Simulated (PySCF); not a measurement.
Gas-phase reaction: N₂ + 3 H₂ ⇌ 2 NH₃

Computed with PySCF and rigid-rotor harmonic-oscillator thermochemistry at 1 bar. 'Table' is the NASA 1993 thermochemical table (part measured, part estimated). † marks an energy on the PBE0/def2-TZVP geometry and frequencies; other levels use their own. CCSD(T) freezes the core. 6-31G* has spherical d functions here. All species are closed-shell singlets. B3LYP is the form with VWN-RPA correlation. CCSD(T) isn't extrapolated to the basis-set limit; its ΔH°(298 K) is -44.8 kJ in def2-SVP and -79.8 kJ in def2-TZVPP. The harmonic model lacks anharmonicity and excited electronic states, which grow with temperature; levels with a mode under 35 cm⁻¹ are left out.

ΔH° and ΔS° at 298 K: table -92 kJ, -198 J/K; B3LYP/6-31G* -49 kJ, -198 J/K; B3LYP/def2-TZVP† -83 kJ, -198 J/K; CCSD(T)/def2-SVP† -45 kJ, -198 J/K; HF/def2-TZVP† -58 kJ, -198 J/K.

**Question.** With the heat capacities included, give log10 K at 600, 1000, 1200, 1400, 2500 K for each.

**Answer.** 
| T (K) | table | B3LYP/6-31G* | B3LYP/def2-TZVP† | CCSD(T)/def2-SVP† | HF/def2-TZVP† |
|---|---|---|---|---|---|
| 600 | -2.8 | -6.5 | -3.5 | -6.9 | -5.7 |
| 1000 | -6.5 | -8.8 | -7.0 | -9.0 | -8.3 |
| 1200 | -7.4 | -9.4 | -7.9 | -9.5 | -9.0 |
| 1400 | -8.1 | -9.8 | -8.5 | -9.9 | -9.5 |
| 2500 | -10.0 | -11.0 | -10.2 | -11.0 | -10.7 |
Ten kJ in ΔG° is worth 0.87 decades in K at 600 K and 0.21 at 2500 K. Holding ΔH° and ΔS° at their 298 K values would give -8.4 (table), -9.3 (B3LYP/6-31G*), -8.6 (B3LYP/def2-TZVP†) at 2500 K.
